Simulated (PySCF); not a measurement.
Input file for PySCF: D3(BJ) and D4 dispersion corrections on H2Ti (SMILES [TiH2]), 2S+1 = 3, a spin state set in the input, which need not be the lowest.

```python
from pyscf import gto
from pyscf.dispersion import dftd3, dftd4

mol = gto.M(
    atom='''
    Ti    0.31062069    0.08928589    0.43830895
    H     0.06582517   -1.53741154   -0.17833088
    H    -0.40961458    1.49549726   -0.33039771
    ''',
    basis='def2-svp',
    charge=0, spin=2, verbose=0, max_memory=1800)
d3, d4 = {}, {}
for xc in ['hf', 'pbe', 'blyp', 'revpbe', 'tpss', 'r2scan', 'b3lyp', 'pbe0', 'bhlyp', 'camb3lyp', 'b2plyp']:
    d3[xc] = float(dftd3.DFTD3Dispersion(mol, xc=xc, version='d3bj', atm=False).get_dispersion()['energy'])
    print(f'D3(BJ) {xc:10s} {d3[xc]:14.8f} Eh')
for xc in ['hf', 'pbe', 'blyp', 'revpbe', 'tpss', 'r2scan', 'b3lyp', 'pbe0', 'bhlyp', 'camb3lyp', 'b2plyp']:
    d4[xc] = float(dftd4.DFTD4Dispersion(mol, xc={'camb3lyp': 'cam-b3lyp'}.get(xc, xc), atm=True).get_dispersion()['energy'])
    print(f'D4     {xc:10s} {d4[xc]:14.8f} Eh')
```

It printed:

```
D3(BJ) hf            -0.00904630 Eh
D3(BJ) pbe           -0.00079103 Eh
D3(BJ) blyp          -0.00183174 Eh
D3(BJ) revpbe        -0.00198134 Eh
D3(BJ) tpss          -0.00101579 Eh
D3(BJ) r2scan        -0.00019679 Eh
D3(BJ) b3lyp         -0.00151713 Eh
D3(BJ) pbe0          -0.00069624 Eh
D3(BJ) bhlyp         -0.00128851 Eh
D3(BJ) camb3lyp      -0.00065943 Eh
D3(BJ) b2plyp        -0.00074379 Eh
D4     hf            -0.00443177 Eh
D4     pbe           -0.00116810 Eh
D4     blyp          -0.00262612 Eh
D4     revpbe        -0.00355725 Eh
D4     tpss          -0.00157374 Eh
D4     r2scan        -0.00025457 Eh
D4     b3lyp         -0.00191597 Eh
D4     pbe0          -0.00096740 Eh
D4     bhlyp         -0.00150093 Eh
D4     camb3lyp      -0.00097860 Eh
D4     b2plyp        -0.00079801 Eh
```

The run finished.

Cost: around 0.010 core-seconds (rough).
